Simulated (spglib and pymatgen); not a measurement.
## Y4MnS7 structure problem

```yaml
crystal:
  lattice:
    - [6.27850, -1.90261, 0.00000]
    - [6.27850, 1.90261, 0.00000]
    - [-2.99709, 0.00000, 11.06256]
  atoms:
    - { symbol: Y, position: [0.69240, 0.69240, 0.79470] }
    - { symbol: Y, position: [0.30690, 0.30690, 0.19910] }
    - { symbol: Y, position: [0.99950, 0.99950, 0.99400] }
    - { symbol: Y, position: [0.11360, 0.11360, 0.43270] }
    - { symbol: Mn, position: [0.88510, 0.88510, 0.57780] }
    - { symbol: S, position: [0.74370, 0.74370, 0.36050] }
    - { symbol: S, position: [0.26820, 0.26820, 0.64700] }
    - { symbol: S, position: [0.33880, 0.33880, 0.94850] }
    - { symbol: S, position: [0.65960, 0.65960, 0.05220] }
    - { symbol: S, position: [0.03480, 0.03480, 0.77500] }
    - { symbol: S, position: [0.96250, 0.96250, 0.21500] }
    - { symbol: S, position: [0.49490, 0.49490, 0.50350] }
```

Question: Compute the reciprocal basis b1, b2, b3 (a_i·b_j = 2π δ_ij).

Answer: rows in 1/Å:
```
 0.5004  -1.6512   0.1356
 0.5004   1.6512   0.1356
 0.0000   0.0000   0.5680
```

Zone volume 0.9385 Å⁻³.

Question: How many irreducible k-points remain of a Γ-centred 12×12×4 mesh, with time reversal?

Answer: 164 of 576.

Coordinates from mp-1216113 of the Materials Project (computed, not measured). Analysis: spglib and pymatgen, 0.01 Å.
